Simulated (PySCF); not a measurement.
Gas-phase reaction: 3 GaNH₂ + NH₃ → 3 GaH₃ + 4 N

Energies from PySCF, thermal terms from the rigid-rotor harmonic-oscillator model, ideal gas at 1 bar. † marks an energy on the PBE0/def2-TZVP geometry and frequencies; other levels use their own. 6-31G* has spherical d functions here. Open shells (unrestricted): N (multiplicity 4); the rest are closed-shell singlets. B3LYP is the form with VWN-RPA correlation. Ga: all electrons, no relativistic terms. GaNH₂, GaH₃: computed as isolated molecules; such fragments, hydroxides, amides, oligomers or adducts are transient or little studied in the gas.

B3LYP/6-31G* gives ΔH°(298 K) = 2006 kJ.

What do PBE0/def2-TZVP, B3LYP/def2-TZVP†, PBE0/def2-SVP† give?

PBE0/def2-TZVP: 2069 kJ; B3LYP/def2-TZVP†: 2097 kJ; PBE0/def2-SVP†: 2038 kJ. For scale, ΔH°(298 K) is 2006 kJ at this level, 2074 kJ at ωB97M-V/def2-TZVP†, and runs from 845 to 3560 kJ over the 20 levels computed († marks an energy on the PBE0/def2-TZVP geometry).
